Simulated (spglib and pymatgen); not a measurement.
```cif
data_K12O54Si18Ti6
_chemical_formula_sum 'K12 Ti6 Si18 O54'
_space_group_name_H-M_alt 'R3 :H'
_space_group_IT_number 146
_space_group_name_Hall 'R 3'
_cell_length_a 10.16875
_cell_length_b 10.16875
_cell_length_c 15.01949
_cell_angle_alpha 90.000
_cell_angle_beta 90.000
_cell_angle_gamma 120.000
loop_
_atom_site_label
_atom_site_type_symbol
_atom_site_symmetry_multiplicity
_atom_site_Wyckoff_symbol
_atom_site_fract_x
_atom_site_fract_y
_atom_site_fract_z
_atom_site_occupancy
K1 K 9 b 0.43873 0.10267 0.33087 1
K2 K 3 a 0.00000 0.00000 0.49650 1
Ti1 Ti 3 a 0.00000 0.00000 0.22240 1
Ti2 Ti 3 a 0.00000 0.00000 0.74070 1
Si1 Si 9 b 0.34383 0.27557 0.16617 1
Si2 Si 9 b 0.01503 0.56387 0.00017 1
O1 O 9 b 0.17680 0.12970 0.14710 1
O2 O 9 b 0.05453 0.63567 0.10267 1
O3 O 9 b 0.35713 0.32927 0.27167 1
O4 O 9 b 0.18390 0.07630 0.66390 1
O5 O 9 b 0.48277 0.24463 0.14883 1
O6 O 9 b 0.05370 0.17950 0.30060 1
```

Compute the powder pattern for Co Kα radiation (λ = 1.79026 Å).

Simulated powder pattern, Co Kα, λ = 1.79026 Å (kinematic, ideal powder, no thermal factors, no anomalous dispersion; the 30 strongest lines at most, above 1 %, up to 2θ = 90°):

```csv
2θ (°),d (Å),I/Imax (%),hkl
18.03,5.714,92,(0 1 -1 2)
20.28,5.084,63,(1 1 -2 0)
27.26,3.798,13,(2 0 -2 2)
29.06,3.567,70,(1 1 -2 3)+(2 -1 -1 3)
30.04,3.454,13,(1 0 -1 4)
31.98,3.250,44,(3 -1 -2 1)+(2 1 -3 1)
34.21,3.043,100,(1 2 -3 2)+(3 -2 -1 2)
35.51,2.935,35,(3 0 -3 0)
36.52,2.857,56,(0 2 -2 4)
41.23,2.542,14,(2 2 -4 0)
41.40,2.532,10,(0 3 -3 3)+(3 0 -3 3)
41.90,2.503,29,(0006)
42.12,2.491,39,(3 -1 -2 4)+(2 1 -3 4)
45.34,2.323,20,(3 1 -4 2)+(4 -1 -3 2)
46.52,2.267,12,(4 -2 -2 3)+(2 2 -4 3)
46.98,2.246,9.3,(1 1 -2 6)+(2 -1 -1 6)
51.85,2.047,36,(1 3 -4 4)+(4 -3 -1 4)
53.11,2.002,11,(5 -2 -3 1)+(3 2 -5 1)
59.52,1.803,12,(2 1 -3 7)+(3 -1 -2 7)
62.44,1.727,10,(2 0 -2 8)
63.76,1.695,9.2,(3 3 -6 0)
66.38,1.635,10,(3 -2 -1 8)+(1 2 -3 8)
67.78,1.605,9.8,(3 3 -6 3)+(6 -3 -3 3)
68.30,1.595,19,(0 5 -5 4)
73.93,1.489,11,(3 1 -4 8)+(4 -1 -3 8)
78.81,1.410,11,(2 5 -7 0)+(5 2 -7 0)
79.26,1.403,9.9,(6 -3 -3 6)+(3 3 -6 6)
81.66,1.369,9.8,(2 1 -3 10)+(3 -1 -2 10)
84.01,1.338,12,(1 6 -7 1)+(7 -6 -1 1)
88.35,1.285,9.7,(5 0 -5 8)
```

Structure: Materials Project mp-556719, relaxed with DFT. (spglib and pymatgen; tolerance 0.01 Å.)
